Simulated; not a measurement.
Planning a run of the program on MoS2 (P6_3/mmc). The input:

```yaml
crystal:
  lattice:
    - [3.169, 0.0, 0.0]
    - [-1.5845, 2.7444345046, 0.0]
    - [0.0, 0.0, 12.324]
  atoms:
    - { symbol: Mo, position: [0.3333333333, 0.6666666667, 0.25] }
    - { symbol: Mo, position: [0.6666666667, 0.3333333333, 0.75] }
    - { symbol: S, position: [0.3333333333, 0.6666666667, 0.623] }
    - { symbol: S, position: [0.6666666667, 0.3333333333, 0.123] }
    - { symbol: S, position: [0.3333333333, 0.6666666667, 0.877] }
    - { symbol: S, position: [0.6666666667, 0.3333333333, 0.377] }
kpoints:
  mp_grid: { grid: [6, 6, 2] }
hamiltonian:
  xc: pbe
scf:
  occupations: { method: fixed }
gw:
  n_empty_bands: 394
  ecut_chi: 138
  qp_bands: [v2, c2]
  qp_kpoints: band_edges
  screening: { model: contour_deformation }
```

The database entry behind the starting cell differs from later determinations by our own check (about 0.3 % long), so it need not match the best structure at ambient conditions.

```sh
dft run input.yaml --threads 3 --pin off --max-ram 64512MiB --backend cuda --events-out ev --progress --plain --runs-dir out --devices 1 --max-vram 24GiB  # rebuilt from the run's record
```

How long will it take on 1 × NVIDIA H100 80GB HBM3 (shared by 3 runs) with 3 threads of AMD EPYC 7R13 (Zen 3), shared host, and how much memory?

It took 31 s; on shared hardware allow 16 s to 62 s. Peak host memory was 1.7 GiB. The sizes that set the cost: 2081 plane waves a state, 14 irreducible k points, 420 bands summed, 341 plane waves in the screening and 7 SCF cycles.

The screening grows as filled bands × empty bands × pairs of k points, times the square of the screening basis for the matrix.

[Paths, hosts, dates, memory and timing lines, banners, echoed tables and standing remarks are left out of the program output.]

[Logs are printed without paths, hosts, clocks, repeated set-up lines and the standing remarks that a program may print on its own settings, such as how far it seeks lower states.]

[Runs of the session that timed out or met a known fault of the program may be left out.]

[Cells called generated may have been cut or substituted from an entry of the Crystallography Open Database or the Materials Project.]

[Hosts, paths, dates, database ids (printed as entryN), source tags and the programs' standing remarks are cut or masked in the printed files.]
